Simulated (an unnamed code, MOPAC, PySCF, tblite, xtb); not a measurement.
Scan of H₃P (cation, charge +1), doublet: map of symmetric stretch and umbrella angle. Scanned: P-H bond length and angle between the P-H bonds and the threefold axis (90 = planar).

Levels of theory: GFN2-xTB, 300 K electronic temperature (tblite); UHF/def2-SVP (PySCF); FCI/cc-pVDZ = unnamed code with full CI/cc-pVDZ, frozen core; UHF/cc-pVDZ (unnamed code); MP2/cc-pVDZ = MP2 on UHF/cc-pVDZ, frozen core (unnamed code); CCSD/cc-pVDZ = CCSD on UHF/cc-pVDZ, frozen core in the unnamed code; CCSD(T)/cc-pVDZ = unnamed code with CCSD(T) on UHF/cc-pVDZ, frozen core; CASSCF(7,7)/cc-pVDZ (unnamed code); MRCISD+Q/cc-pVDZ = FIC MRCISD+Q on CASSCF(7,7)/cc-pVDZ, frozen core run with the unnamed code; NEVPT2/cc-pVDZ = unnamed code with SC NEVPT2 on CASSCF(7,7)/cc-pVDZ, frozen core; NEVPT4(SD)/cc-pVDZ = FIC NEVPT4(SD) on CASSCF(7,7)/cc-pVDZ, frozen core (unnamed code); CCSDT/cc-pVDZ = CCSDT on UHF/cc-pVDZ, frozen core run with the unnamed code; CCSDT(Q)/cc-pVDZ = CCSDT(Q) on UHF/cc-pVDZ, frozen core run with the unnamed code; UKS-PBE0/cc-pVDZ = unrestricted PBE0/cc-pVDZ in the unnamed code; UKS-PBE/cc-pVDZ = unrestricted PBE/cc-pVDZ (unnamed code); PM7, unrestricted, heats of formation (MOPAC); PM3, unrestricted, heats of formation (MOPAC); GFN1-xTB (xtb); UKS-B3LYP/6-31G* = unrestricted B3LYP/6-31G*, spherical d run with PySCF; UHF/LANL2DZ = unrestricted Hartree-Fock/LANL2DZ, with its core potentials past Ne (PySCF); UHF/STO-3G = unrestricted Hartree-Fock/STO-3G in PySCF 2.14.0; UHF/3-21G = unrestricted Hartree-Fock/3-21G (PySCF).

Energies in kJ/mol at chosen points (x: P-H bond length (Å); y: angle between the P-H bonds and the threefold axis (90 = planar) (°)), relative to x = 1.37, y = 101.42:

| method | (1.57, 110.78) | (1.51, 110.78) | (1.44, 97.23) | (1.75, 97.23) | (1.57, 94.65) | (1.29, 90) | (1.51, 94.65) |
|---|---|---|---|---|---|---|---|
| GFN2-xTB | 61.9 | 32.5 | 11.8 | 197.8 | 78.0 | 33.3 | 43.6 |
| UHF | 86.4 | 41.4 | 13.2 | 287.4 | 100.3 | 55.4 | 53.3 |
| FCI/cc-pVDZ | 59.8 | 23.8 | 2.3 | 227.9 | 70.5 | 60.3 | 32.0 |
| UHF/cc-pVDZ | 80.1 | 36.5 | 11.0 | 278.3 | 94.9 | 58.8 | 49.3 |
| MP2/cc-pVDZ | 69.1 | 29.8 | 5.7 | 251.4 | 81.0 | 58.4 | 39.1 |
| CCSD/cc-pVDZ | 62.7 | 25.7 | 3.3 | 235.2 | 73.5 | 59.8 | 34.0 |
| CCSD(T)/cc-pVDZ | 60.6 | 24.4 | 2.6 | 230.1 | 71.4 | 60.2 | 32.6 |
| CASSCF(7,7)/cc-pVDZ | 45.8 | 14.0 | -1.9 | 202.8 | 57.5 | 66.0 | 23.2 |
| MRCISD+Q/cc-pVDZ | 59.8 | 23.7 | 2.3 | 228.0 | 70.4 | 60.3 | 31.9 |
| NEVPT2/cc-pVDZ | 55.6 | 21.5 | 0.5 | 217.7 | 65.0 | 59.2 | 28.2 |
| NEVPT4(SD)/cc-pVDZ | 59.1 | 23.4 | 2.0 | 226.2 | 69.5 | 60.1 | 31.2 |
| CCSDT/cc-pVDZ | 59.9 | 23.9 | 2.4 | 228.4 | 70.7 | 60.3 | 32.1 |
| CCSDT(Q)/cc-pVDZ | 59.8 | 23.8 | 2.3 | 228.0 | 70.6 | 60.3 | 32.0 |
| UKS-PBE0/cc-pVDZ | 54.5 | 20.1 | -0.4 | 221.3 | 64.4 | 60.6 | 27.1 |
| UKS-PBE/cc-pVDZ | 38.6 | 9.4 | -6.1 | 189.0 | 48.0 | 64.7 | 15.7 |
| PM7 | 35.9 | 17.9 | -24.4 | 148.6 | 12.9 | 51.3 | -13.7 |
| PM3 | 139.6 | 88.7 | 46.3 | 355.3 | 154.4 | 168.3 | 101.9 |
| GFN1-xTB | 67.7 | 33.8 | 19.0 | 232.8 | 94.4 | 31.6 | 56.2 |
| UKS-B3LYP/6-31G* | 65.2 | 27.7 | 6.2 | 238.3 | 78.9 | 56.1 | 38.7 |
| UHF/LANL2DZ | 80.4 | 40.0 | 6.4 | 249.0 | 81.6 | 50.0 | 39.8 |
| UHF/STO-3G | 121.8 | 57.5 | 20.4 | 400.4 | 138.5 | 64.8 | 74.4 |
| UHF/3-21G | 82.4 | 42.8 | 8.9 | 246.9 | 85.1 | 45.2 | 43.5 |
